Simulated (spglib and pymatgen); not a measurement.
# RbEu3F10 in Fm-3m

Space group Fm-3m (No. 225); a = 12.0225 Å, b = 12.0225 Å, c = 12.0225 Å, α = 90.00°, β = 90.00°, γ = 90.00°

```json
[
 {"atom": "Rb", "site": "8c", "symmetry": "-43m", "x": "0.2500", "y": "0.2500", "z": "0.2500"},
 {"atom": "Eu", "site": "24e", "symmetry": "4m.m", "x": "0.0000", "y": "0.0000", "z": "0.2392"},
 {"atom": "F", "site": "32f", "symmetry": ".3m", "x": "0.1112", "y": "0.1112", "z": "0.1112"},
 {"atom": "F", "site": "48i", "symmetry": "m.m2", "x": "0.1653", "y": "0.1653", "z": "0.5000"}
]
```

**Question.** Decompose the zone-centre vibrations into irreducible representations and say which are IR or Raman active.

**Answer.** Point group m-3m, 28 atoms in the primitive cell, 84 modes. Γ = 3A1g + A2g + 4Eg + 4T1g + 6T2g + 2A2u + 2Eu + 8T1u + 4T2u. Acoustic: T1u. IR active: 7T1u. Raman active: 3A1g + 4Eg + 6T2g. Silent: A2g + 4T1g + 2A2u + 2Eu + 4T2u. (Labels as in phonopy's character tables, standard setting.)

The structure is the DFT-relaxed one (GGA, GGA+U or r2SCAN) of Materials Project entry mp-504520. Analysis: spglib and pymatgen, 0.01 Å.
